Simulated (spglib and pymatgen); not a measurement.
VNiGe: one structure

Space group Pnma (No. 62); a = 5.994 Å, b = 3.713 Å, c = 7.026 Å, α = 90.00°, β = 90.00°, γ = 90.00°

```
atom  site  symmetry       x       y       z
----  ----  --------  ------  ------  ------
V       4c       .m.  0.0264  0.2500  0.1808
Ni      4c       .m.  0.1456  0.2500  0.5578
Ge      4c       .m.  0.2420  0.7500  0.3758
```

Compute the powder pattern for neutron radiation (λ = 1.5401 Å).

Simulated powder pattern, neutron, λ = 1.5401 Å (kinematic, ideal powder, no thermal factors, coherent scattering alone; the 30 strongest lines at most, above 1 %, up to 2θ = 90°):

```
2θ (°)  d (Å)  I/Imax (%)    hkl
------  -----  ----------  -----
19.45   4.560          80  (101)
25.33   3.513          39  (002)
27.13   3.283         100  (011)
29.78   2.997          55  (200)
38.29   2.348          20  (112)
38.56   2.332          44  (210)
40.72   2.213          40  (211)
45.75   1.981          89  (013)
46.70   1.943          44  (212)
47.25   1.922          35  (301)
48.34   1.881          65  (113)
49.01   1.857          59  (020)
49.33   1.845          24  (203)
52.64   1.737          36  (302)
53.21   1.720          25  (121)
53.64   1.707          56  (311)
55.55   1.652          40  (213)
58.41   1.578          33  (220)
58.62   1.573          33  (312)
60.23   1.535          23  (114)
70.44   1.335          38  (321)
72.08   1.309          27  (223)
74.77   1.268          43  (322)
76.20   1.248          24  (124)
76.56   1.243          31  (314)
81.98   1.174          22  (224)
84.14   1.149          37  (106)
85.49   1.135          37  (502)
86.29   1.126          74  (511)
89.45   1.094          35  (033)
```

The structure is the DFT-relaxed one (GGA, GGA+U or r2SCAN) of Materials Project entry mp-1095536. By spglib and pymatgen, symprec 0.01 Å.
